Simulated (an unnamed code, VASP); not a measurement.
# Cross-check of AlTe (Al2Te2 monolayer) between VASP and the unnamed code, part 2 of 2

One calculation is typed for both programs; each brings its own data sets. How far apart do they land? Of the first pair: The structure shown is the start of the unnamed-code relaxation below; VASP solves that cell, so the two are compared at the walk's first step.

VASP 6.6.1 and the unnamed code.

So far: Starting point; the unnamed code: relaxation, PBE with D3(BJ); VASP: single point, PBE with D3(BJ), start cell, pair 1.

## (3) VASP: single point, PBE with D3(BJ), start cell, pair 1 (continued)

Level of this step: PBE with D3(BJ); plane waves and PAW (Te, Al) (VASP).

Numbers of over 12 decimals in the logs are rounded to 6 here.

From OUTCAR (step 3):

```text
ion  position               nearest neighbor table
   1  0.333  0.667  0.442-   3 2.62   3 2.62   3 2.62
   2  0.333  0.667  0.558-   4 2.62   4 2.62   4 2.62
   3  0.000  0.000  0.470-   4 2.42   1 2.62   1 2.62   1 2.62
   4  0.000  0.000  0.530-   3 2.42   2 2.62   2 2.62   2 2.62

  LATTYP: Found a hexagonal cell.
 ALAT       =     4.0872000000
 C/A-ratio  =     9.8837441280

 Subroutine GETGRP returns: Found 12 space group operations
 (whereof 12 operations were pure point group operations)

The static configuration has the point symmetry D_3h.

 Found     19 irreducible k-points:

   k-points           NKPTS =     19   k-points in BZ     NKDIM =     19   number of bands    NBANDS=     15

   dimension x,y,z NGX =    28 NGY =   28 NGZ =  270
   dimension x,y,z NGXF=    56 NGYF=   56 NGZF=  540

   ENCUT  =  400.0 eV  29.40 Ry    5.42 a.u.   6.67  6.67 65.88*2*pi/ulx,y,z

   NELECT =      18.0000    total number of electrons

 k-points in reciprocal lattice and weights: Automatic mesh
   0.00000000  0.00000000  0.00000000       0.007
   0.08333333  0.00000000  0.00000000       0.042
   0.16666667  0.00000000  0.00000000       0.042
   0.25000000 -0.00000000  0.00000000       0.042
   0.33333333  0.00000000  0.00000000       0.042
   0.41666667  0.00000000  0.00000000       0.042
   0.50000000 -0.00000000  0.00000000       0.021
   0.08333333  0.08333333  0.00000000       0.042
   0.16666667  0.08333333  0.00000000       0.083
[...]
0.33333333  0.25000000  0.00000000       0.083
   0.33333333  0.33333333  0.00000000       0.014

 dipolmoment           0.000000      0.000000      0.000003 electrons x Angstroem

 average (electrostatic) potential at core
       1 -97.0959       2 -97.0958       3 -83.3364       4 -83.3364

 E-fermi :  -2.4149

 k-point     1 :       0.0000    0.0000    0.0000
  band No.  band energies     occupation
    ...
      5      -4.2935      2.00000
      6      -4.2935      2.00000
      7      -4.0991      2.00000
      8      -4.0991      2.00000
      9      -3.2536      2.00000
     10      -0.9586      0.00000
     11      -0.7479      0.00000
     12       0.0362      0.00000
     13       0.0362      0.00000
     14       1.2786      0.00000
    ...

 k-point     2 :       0.0833    0.0000    0.0000
  band No.  band energies     occupation
    ...
      5      -4.8322      2.00000
      6      -4.5928      2.00000
      7      -4.4105      2.00000
      8      -4.2035      2.00000
      9      -3.1518      2.00000
     10      -0.5128      0.00000
     11      -0.4930      0.00000
     12      -0.0043      0.00000
     13       0.2085      0.00000
     14       1.1492      0.00000
    ...

 k-point     3 :       0.1667    0.0000    0.0000
  band No.  band energies     occupation
    ...
      5      -5.7518      2.00000
      6      -5.2878      2.00000
      7      -4.6906      2.00000
      8      -4.4590      2.00000
      9      -3.1606      2.00000
     10      -0.8400      0.00000
     11      -0.1947      0.00000
     12       0.5872      0.00000
     13       0.7329      0.00000
     14       1.4339      0.00000
    ...

 Edisp (eV)   -0.97927

  Total       1.79779     1.79779     4.67357     0.00000     0.00000    -0.00000
  in kB       4.92857     4.92857    12.81238     0.00000     0.00000    -0.00000
  external pressure =        7.56 kB  Pullay stress =        0.00 kB

  energy-cutoff  :      400.00
  volume of cell :      584.43
      direct lattice vectors                 reciprocal lattice vectors
     4.087200000  0.000000000  0.000000000     0.244666275  0.141258141  0.000000000
    -2.043600000  3.539619000  0.000000000     0.000000000  0.282516282  0.000000000
     0.000000000  0.000000000 40.396839000     0.000000000  0.000000000  0.024754412

 POSITION                                       TOTAL-FORCE (eV/Angst)
 -----------------------------------------------------------------------------------
     -0.00000      2.35975     17.85000        -0.000000      0.000000     -0.931365
     -0.00000      2.35975     22.54684        -0.000000     -0.000000      0.931365
      0.00000      0.00000     18.98842         0.000000      0.000000     -0.130193
      0.00000      0.00000     21.40842        -0.000000      0.000000      0.130193
 -----------------------------------------------------------------------------------
    total drift:                                0.000000     -0.000000      0.000059

  FREE ENERGIE OF THE ION-ELECTRON SYSTEM (eV)
  ---------------------------------------------------
  free  energy   TOTEN  =       -16.0079941265 eV

  energy  without entropy=      -16.0079939318  energy(sigma->0) =      -16.00799403

 vacuum level on the upper side and lower side of the slab         1.968         1.968

 total charge
# of ion       s       p       d       tot
------------------------------------------
    1        1.360   2.102   0.029   3.491
    2        1.360   2.102   0.029   3.491
    3        0.436   0.374   0.000   0.810
    4        0.436   0.374   0.000   0.810
--------------------------------------------------
tot          3.592   4.952   0.058   8.602

[... 3 further parts left out ...]
```

## (4) Differences

Known differences besides the potentials themselves: the unnamed code cuts the interaction across the vacuum, VASP repeats the sheet with a dipole correction (LDIPOL); the data sets hold 38 valence electrons in the unnamed code (on its default PAW (the set named soft_2) files) and 18 in VASP; the cutoff is 420 eV in the unnamed code and 400 eV in VASP. Total energies have different zeros and are not compared.

Forces (eV/Å; atoms numbered as in POSCAR):

```
atom       unnamed x, y, z          VASP x, y, z
 Te1  0.000, 0.000, -0.912  0.000, 0.000, -0.931
 Te2   0.000, 0.000, 0.912   0.000, 0.000, 0.931
 Al3  0.000, 0.000, -0.146  0.000, 0.000, -0.130
 Al4   0.000, 0.000, 0.146   0.000, 0.000, 0.130
```

The forces differ by 10 meV/Å r.m.s., which is 2.7 % of the r.m.s. force of 0.384 eV/Å (both taken over all components). Where the cell holds vacuum, a pressure given here is an average over it and none of the material.

## (5) the unnamed code: relaxation, PBE with D3(BJ)

This run makes the geometry at which the two programs are then compared.

The structure compared here is the end of the unnamed-code relaxation.

This is the run of step 2 again, met here at its other cell.

## (6) VASP: single point, PBE with D3(BJ), relaxed cell, pair 2

The same cell, functional, mesh and smearing now go to VASP, with its own data sets.

INCAR

```
SYSTEM = AlTe
PREC = Accurate
ENCUT = 400
EDIFF = 1E-06
NELM = 120
ISMEAR = -1
SIGMA = 0.05
LREAL = .FALSE.
ALGO = Normal
GGA = PE
IVDW = 12
NBANDS = 15
LORBIT = 11
LWAVE = .FALSE.
LCHARG = .FALSE.
ISIF = 2
LDIPOL = .TRUE.
IDIPOL = 3
DIPOL = 0.5 0.5 0.5
LVHAR = .TRUE.
LASPH = .TRUE.
GGA_COMPAT = .FALSE.
EFERMI = MIDGAP
NELMDL = -8
```

POSCAR

```
AlTe
1.0
    4.0641824071      0.0000000000      0.0000000000
   -2.0320912036      3.5196852102      0.0000000000
    0.0000000000      0.0000000000     40.3968387889
Te Al
2 2
Direct
    0.3333333333      0.6666666667      0.4365191749
    0.3333333333      0.6666666667      0.5634808251
    0.0000000000      0.0000000000      0.4684351645
    0.0000000000      0.0000000000      0.5315648355
```

KPOINTS

```
Automatic mesh
0
Gamma
12 12 1
0 0 0
```

The projector-augmented-wave data sets are Te and Al (PBE family, release 64).

Command:

```console
$ mpirun -np 1 vasp_std
```

Output:

```text
[... set-up lines as in an earlier step ...]
 entering main loop
       N       E                     dE             d eps       ncg     rms          rms(c)
DAV:   1     0.104760770774E+03    0.10476E+03   -0.41048E+03   570   0.617E+02
DAV:   2    -0.379507884253E+01   -0.10856E+03   -0.10017E+03   932   0.116E+02
DAV:   3    -0.150069779831E+02   -0.11212E+02   -0.11118E+02   731   0.460E+01
DAV:   4    -0.154251598719E+02   -0.41818E+00   -0.41750E+00   808   0.110E+01
[...]
DAV:  23    -0.152667524476E+02   -0.27175E-05   -0.39671E-08   607   0.606E-04    0.427E-04
DAV:  24    -0.152667542687E+02   -0.18211E-05   -0.24940E-08   537   0.420E-04    0.119E-04
DAV:  25    -0.152667550280E+02   -0.75929E-06   -0.73693E-09   516   0.243E-04
   1 F= -.16206715E+02 E0= -.16206715E+02  d E =-.222378E-08
```

Hardware: 1 MPI rank of Intel Xeon Platinum 8375C at 2.90GHz (Ice Lake), shared host.

Parts of OUTCAR (step 6):

```text
 Edisp (eV)   -0.93996

  Total       0.03603     0.03603     0.02770    -0.00000     0.00000    -0.00000
  in kB       0.09991     0.09991     0.07681    -0.00000     0.00000    -0.00000
  external pressure =        0.09 kB  Pullay stress =        0.00 kB

 POSITION                                       TOTAL-FORCE (eV/Angst)
 -----------------------------------------------------------------------------------
     -0.00000      2.34646     17.63399         0.000000      0.000000     -0.019076
     -0.00000      2.34646     22.76284         0.000000      0.000000      0.019076
      0.00000      0.00000     18.92330        -0.000000      0.000000      0.021452
      0.00000      0.00000     21.47354        -0.000000      0.000000     -0.021452
 -----------------------------------------------------------------------------------
    total drift:                               -0.000000      0.000000     -0.000000

  FREE ENERGIE OF THE ION-ELECTRON SYSTEM (eV)
  ---------------------------------------------------
  free  energy   TOTEN  =       -16.2067149855 eV

  energy  without entropy=      -16.2067149832  energy(sigma->0) =      -16.20671498

[... 1 part as in an earlier step ...]

[... 2 further parts left out ...]
[key lines of the parts left out:]
E-fermi :  -2.4303
```

## (7) Side by side

What differs besides the data sets and the points named for the pairs above, as far as they apply: the data sets hold 38 valence electrons in the unnamed code (on its default PAW (the set named soft_2) files) and 18 in VASP. Total energies have different zeros and are not compared.

Both answers:

```
              quantity  unnamed  VASP  difference
gap on the k mesh (eV)   1.902  1.890      +0.013
```

The largest component of a force difference here is 19 meV/Å. A gap on the mesh is an upper bound, since the band edges may lie between its points. Where the cell holds vacuum, a pressure given here is an average over it and none of the material.

## (8) What came out

| Property | Result |
| --- | --- |
| r.m.s. force difference (single point, PBE with D3(BJ), start cell, pair 1) | 2.7 % of the r.m.s. force |
| difference in gap on the k mesh (single point, PBE with D3(BJ), relaxed cell, pair 2) | 0.013 eV |
| r.m.s. force difference (single point, PBE with D3(BJ), relaxed cell, pair 2) | 11 meV/Å |

In words: The r.m.s. force difference is 11 meV/Å (single point, PBE with D3(BJ), relaxed cell, pair 2), within the 12 meV/Å picked in this series as the mark of a large difference. The data sets hold unlike numbers of valence electrons (38 in the unnamed code and 18 in VASP), so part of the differences may come from the potentials. How closely two codes agree says nothing of how well the functional describes the real material.

[Lines on the potential files, build, host, timing and source positions are cut from VASP's logs without a mark.]

[Logs are printed without paths, hosts, clocks, repeated set-up lines and the standing remarks that a program may print on its own settings, such as how far it seeks lower states.]

[Hosts, paths, dates, database ids (printed as entryN), source tags and the programs' standing remarks are cut or masked in the printed files.]

[VASP runs that did not converge can be left out without a line of their own.]
